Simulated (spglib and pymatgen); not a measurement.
**NaCoF$_{3}$: one structure**

NaCoF₃: orthorhombic, a = 5.5746 Å, b = 7.7045 Å, c = 5.3691 Å, α = 90.00°, β = 90.00°, γ = 90.00°.

Problem. Compute d for (3 -1 -1) and (-1 2 1) and their interplanar angle.

Solution. d(3 -1 -1) = 1.712 Å, d(-1 2 1) = 2.729 Å, angle between normals 140.4°; both lie in the zone [1 -2 5].

Problem. Give the spacings of the planes (013) and (3 3 -2) and the angle between them.

Solution. d(013) = 1.743 Å, d(3 3 -2) = 1.313 Å, angle between normals 111.1°; both lie in the zone [-11 9 -3].

Problem. Compute d for (122) and (023) and their interplanar angle.

Solution. d(122) = 2.048 Å, d(023) = 1.623 Å, angle between normals 23.6°; both lie in the zone [2 -3 2].

Structure: Materials Project mp-21404, relaxed with DFT. By spglib and pymatgen, symprec 0.01 Å.
